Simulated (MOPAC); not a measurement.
MOPAC input (PM3):

```
PM3 FORCE THERMO(298,298) PRECISE LET CHARGE=-1 GEO-OK AUX(PRECISION=9) THREADS=1
NO3

O    -0.80903342 1   -0.24947334 1   -1.10199315 1
O    -0.78112260 1   -0.24734311 1    0.30503811 1
N     0.35515367 1    0.10801391 1    0.80112255 1
O     1.28138318 1    0.40291559 1    0.09903924 1
```

From the output:

```
     O    4   0.475117   2.653446  14.235043  15.612450

          HEAT OF FORMATION =      -5.110474 KCALS/MOLE

          ZERO POINT ENERGY       6.853 KCAL/MOL

           NORMAL COORDINATE ANALYSIS (Total motion = 1 Angstrom)

   Root No.       1         2         3         4         5         6

                 1 A'      1 A"      2 A'      3 A'      4 A'      5 A'

                 261.7     335.6     446.4     753.8    1155.1    1840.9

           1    0.1605   -0.0000    0.3985    0.0229    0.0499    0.0094
           2    0.4042    0.0000    0.0021   -0.1052    0.0078    0.0019
           3   -0.0000    0.1438    0.0000   -0.0000    0.0000    0.0000
           4    0.0755    0.0000   -0.3184   -0.2387    0.1325    0.0111
           5   -0.0869   -0.0000   -0.0632    0.2752    0.3833    0.0103
           6    0.0000   -0.2951   -0.0000   -0.0000   -0.0000   -0.0000
           7    0.0408   -0.0000   -0.1504    0.3000   -0.2707   -0.3304
           8   -0.0496    0.0000   -0.0514    0.0549   -0.3592    0.4036
           9    0.0000    0.3799    0.0000    0.0000    0.0000   -0.0000
          10   -0.2717    0.0000    0.0516   -0.0468    0.0546    0.2688
          11   -0.2739   -0.0000    0.1061   -0.2181   -0.0767   -0.3655
          12    0.0000   -0.1813   -0.0000    0.0000   -0.0000    0.0000

           MASS-WEIGHTED COORDINATE ANALYSIS (NORMAL COORDINATES)

   Root No.       1         2         3         4         5         6

                 1 A'      1 A"      2 A'      3 A'      4 A'      5 A'

                 261.7     335.6     446.4     753.8    1155.1    1840.9

           1    0.2694   -0.0000    0.7273    0.0436    0.0841    0.0141
           2    0.6785    0.0000    0.0038   -0.2004    0.0132    0.0028
           3   -0.0000    0.2783    0.0000   -0.0000    0.0000    0.0000
           4    0.1268    0.0000   -0.5811   -0.4548    0.2230    0.0166
           5   -0.1458   -0.0000   -0.1153    0.5244    0.6451    0.0155
           6    0.0000   -0.5711   -0.0000   -0.0000   -0.0000   -0.0000
           7    0.0640   -0.0000   -0.2569    0.5347   -0.4264   -0.4637
           8   -0.0779    0.0000   -0.0878    0.0978   -0.5656    0.5665
           9    0.0000    0.6879    0.0000    0.0000    0.0000   -0.0000
          10   -0.4561    0.0000    0.0942   -0.0891    0.0918    0.4032
          11   -0.4598   -0.0000    0.1937   -0.4156   -0.1291   -0.5484
          12    0.0000   -0.3508   -0.0000    0.0000   -0.0000    0.0000

          DESCRIPTION OF VIBRATIONS

 VIBRATION          1    1A'         ATOM PAIR     ENERGY CONTRIBUTION    RADIAL
 FREQUENCY           261.74         O 1 -- O 2         +33.5% ( 98.2%)      2.9%
 TRANSITION DIPOLE   0.5943         N 3 -- O 4         +28.5% ( 90.6%)      0.1%
 TRAVEL (Ang.)       0.1868         O 2 -- O 4         +23.1% ( 81.6%)     16.5%
 REDUCED MASS        7.3845         O 2 -- N 3         +14.9% ( 65.4%)     15.9%
 EFFECTIVE MASS     15.9972
 FORCE CONSTANT      0.2981

 VIBRATION          2    1A"         ATOM PAIR     ENERGY CONTRIBUTION    RADIAL
 FREQUENCY           335.64         O 2 -- N 3         +47.0% ( 79.9%)      0.0%
 TRANSITION DIPOLE   0.0770         N 3 -- O 4         +26.2% ( 59.7%)      0.0%
 TRAVEL (Ang.)       0.1970         O 2 -- O 4         +14.8% ( 44.9%)      0.0%
 REDUCED MASS        5.1779         O 1 -- O 2         +11.9% ( 40.3%)      0.0%
 EFFECTIVE MASS     15.0390
 FORCE CONSTANT      0.3437

 VIBRATION          3    2A'         ATOM PAIR     ENERGY CONTRIBUTION    RADIAL
 FREQUENCY           446.39         O 1 -- O 2         +46.9% (103.7%)     99.2%
 TRANSITION DIPOLE   1.9793         O 2 -- O 4         +28.0% ( 80.1%)     12.0%
 TRAVEL (Ang.)       0.1518         N 3 -- O 4         +13.7% ( 56.1%)      0.5%
 REDUCED MASS        6.5578         O 2 -- N 3         +11.4% ( 51.2%)     22.9%
 EFFECTIVE MASS     15.8686
 FORCE CONSTANT      0.7699

 VIBRATION          4    3A'         ATOM PAIR     ENERGY CONTRIBUTION    RADIAL
 FREQUENCY           753.79         O 2 -- O 4         +34.0% ( 92.3%)     91.5%
 TRANSITION DIPOLE   0.1158         O 2 -- N 3         +33.2% ( 91.2%)      0.0%
 TRAVEL (Ang.)       0.1277         O 1 -- O 2         +17.3% ( 65.9%)     32.1%
 REDUCED MASS        5.4877         N 3 -- O 4         +15.4% ( 62.2%)      0.7%
 EFFECTIVE MASS     15.4245
 FORCE CONSTANT      1.8371

 VIBRATION          5    4A'         ATOM PAIR     ENERGY CONTRIBUTION    RADIAL
 FREQUENCY          1155.13         O 2 -- N 3         +52.5% ( 98.4%)     99.4%
 TRANSITION DIPOLE   3.9988         O 2 -- O 4         +17.3% ( 56.6%)     94.2%
 TRAVEL (Ang.)       0.0913         N 3 -- O 4         +16.6% ( 55.3%)      0.9%
 REDUCED MASS        7.0102         O 1 -- O 2         +13.6% ( 50.2%)      4.6%
 EFFECTIVE MASS     14.9881
 FORCE CONSTANT      5.5112

 VIBRATION          6    5A'         ATOM PAIR     ENERGY CONTRIBUTION    RADIAL
 FREQUENCY          1840.87         N 3 -- O 4         +65.5% ( 99.9%)     99.7%
 TRANSITION DIPOLE   6.7818         O 2 -- N 3         +19.6% ( 54.7%)     18.1%
 TRAVEL (Ang.)       0.0701         O 2 -- O 4         +14.9% ( 47.7%)     74.8%
 REDUCED MASS        7.4580
 EFFECTIVE MASS     14.9158
 FORCE CONSTANT     14.8908

      SYMMETRY NUMBER FOR POINT-GROUP Cs  =  1

          SYSTEM IS A GROUND STATE

 NO3

          MOLECULE IS NOT LINEAR

          THERE ARE  6 GENUINE VIBRATIONS IN THIS SYSTEM
          THIS THERMODYNAMICS CALCULATION IS LIMITED TO
          MOLECULES WHICH HAVE NO INTERNAL ROTATIONS

                    CALCULATED THERMODYNAMIC PROPERTIES
                                          *
   TEMP. (K)   PARTITION FUNCTION   H.O.F.    ENTHALPY  HEAT CAPACITY ENTROPY
                                   KCAL/MOL   CAL/MOLE    CAL/K/MOL  CAL/K/MOL

 298.00  VIB.     0.2026D+01                   770.1120     5.7015     3.9877
         ROT.     0.2506D+05                   888.2803     2.9808    23.1090
         INT.     0.5077D+05                  1658.3923     8.6823    27.0967
         TRA.     0.4720D+27                  1480.4672     4.9680    38.2911
         TOT.                       -5.110    3138.8594    13.6503    65.3877

   *: NOTE: HEATS OF FORMATION ARE RELATIVE TO THE
            ELEMENTS IN THEIR STANDARD STATE AT 298K
              (=  Standard Enthalpy of Formation).

            Hvib:  Zero-point energy is not included.
                   frequencies of less than zero cm-1 are not included.
            Hrot = (3/2)RT
            Htra = (3/2)RT + pV = (5/2)RT

            Heat capacity is Cp, not Cv

          For more information, see: HTTP://OpenMOPAC.net/Manual/thermochemistry.html

           FORCE CONSTANT IN CARTESIAN COORDINATES (Millidynes/A)

    ATOM   CHEMICAL       X               Y               Z
   NUMBER   SYMBOL  FORCE CONSTANT  FORCE CONSTANT  FORCE CONSTANT

      1       O        1.143941        0.521416        0.081150
      2       O        2.387921        6.753571        0.345323
      3       N        9.465177       12.558128        0.440486
      4       O        5.496376       10.947666        0.130450

 **********************
 *                    *
 * JOB ENDED NORMALLY *
 *                    *
 **********************
```

The dipole moment of an ion depends on the origin.
